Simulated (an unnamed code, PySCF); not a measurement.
This unnamed-code input computes a SVWN5/def2-TZVPD energy:

Input for the unnamed code:
```yaml
crystal:
  periodic: [false, false, false]
  atoms:
    - {symbol: Si, position_ang: [0.21200961, -0.21047600, -0.80242930]}
    - {symbol: Br, position_ang: [-0.34404896, 0.34156021, 1.30218135]}
    - {symbol: O, position_ang: [0.93396683, 1.05655018, -1.51651770]}
    - {symbol: O, position_ang: [-1.13003906, -0.60899833, -1.62497724]}
    - {symbol: O, position_ang: [1.23063898, -1.47463484, -0.77420802]}
    - {symbol: H, position_ang: [0.48314151, 1.90490365, -1.51695326]}
    - {symbol: H, position_ang: [-1.71200626, -1.28125784, -1.26120726]}
    - {symbol: H, position_ang: [2.02590970, -1.41492518, -0.23855282]}
basis:
  gaussian:
    orbitals: def2-TZVPD
hamiltonian:
  xc: {name: SVWN5}
output: {forces: true}
```

Task: Write an input for the same energy in PySCF and say what it gives.

Result: 
```python
from pyscf import gto, scf, dft

mol = gto.M(
    atom='''
    Si    0.21200961   -0.21047600   -0.80242930
    Br   -0.34404896    0.34156021    1.30218135
    O     0.93396683    1.05655018   -1.51651770
    O    -1.13003906   -0.60899833   -1.62497724
    O     1.23063898   -1.47463484   -0.77420802
    H     0.48314151    1.90490365   -1.51695326
    H    -1.71200626   -1.28125784   -1.26120726
    H     2.02590970   -1.41492518   -0.23855282
    ''',
    basis='def2-tzvpd',
    charge=0,
    spin=0,
    verbose=4,
)

mf = dft.RKS(mol, xc='svwn').density_fit(auxbasis='def2-universal-jkfit')
mf.grids.level = 3
mf.conv_tol = 1e-9
mf.max_cycle = 100
mf.max_memory = 1500
mf.kernel()
if not mf.converged:
    mf = mf.newton()
    mf.kernel(mf.make_rdm1())
mf.analyze()
```
It gives -3085.16489 Eh, and the unnamed code -3085.16480 Eh, a difference of 0.09 mEh, from the treatment of integrals and grids.
